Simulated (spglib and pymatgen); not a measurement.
Space group P-3m1 (No. 164); a = 4.2180 Å, b = 4.2180 Å, c = 7.1965 Å, α = 90.00°, β = 90.00°, γ = 120.00°

```csv
atom,site,symmetry,x,y,z
Eu,1a,-3m.,0.0000,0.0000,0.0000
Al,2d,3m.,0.6667,0.3333,0.3718
Ge,2d,3m.,0.3333,0.6667,0.2669
```

Problem. Expand the sites to the full conventional cell.

Solution. 5 atoms, in fractional coordinates:

```tsv
atom	x	y	z
Eu	0.0000	0.0000	0.0000
Al	0.3333	0.6667	0.6282
Al	0.6667	0.3333	0.3718
Ge	0.3333	0.6667	0.2669
Ge	0.6667	0.3333	0.7331
```

The structure is the DFT-relaxed one (GGA, GGA+U or r2SCAN) of Materials Project entry mp-20151. (spglib and pymatgen; tolerance 0.01 Å.)
